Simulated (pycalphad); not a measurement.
Effect of Zn content in Mg-Zn

Computed with pycalphad from the COST 507 light-alloy database (1999), at 1 atm. The database dates from 1999; later assessments differ in places, in temperatures and in the compounds included. Amounts are mole fractions of atoms.

```
alloy              liquidus (K)  first solid  solidus (K)      phases at 400 K
-----------------  ------------  -----------  -----------  -------------------
Mg-27.43Zn (wt.%)           816          hcp          614  hcp 0.77, MGZN 0.23
Mg-46.81Zn (wt.%)           677          hcp          614  hcp 0.53, MGZN 0.47
Mg-61.22Zn (wt.%)           704    LAVES_C14          614  MGZN 0.71, hcp 0.29
Mg-72.34Zn (wt.%)           807    LAVES_C14          614  MGZN 0.95, hcp 0.05
```

Database names, with the compositions (at.%) that they take in these runs: MGZN: Zn 52 Mg 48; LAVES_C14: Zn 66 Mg 34.
